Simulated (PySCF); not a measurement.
Homolysis of single bonds, series silaethenyl-X. Isolated molecules, 0 K electronic values unless said otherwise. One relaxed conformer stands for each flexible species; it need not be the lowest. Strings in code marks are SMILES.

A: radical fragment (`[S][SiH]=C`)
B: whole molecule (`C=[SiH]C#N`)
C: radical fragment (`C[C]=O`)
D: radical fragment (`[O]C`)

Question: Rank these by dipole moment (lowest first), as PySCF with PBE0-D3(BJ)/def2-TZVP gives it.

Answer: D (2.02 D), C (2.58 D), B (3.12 D), A (3.35 D)
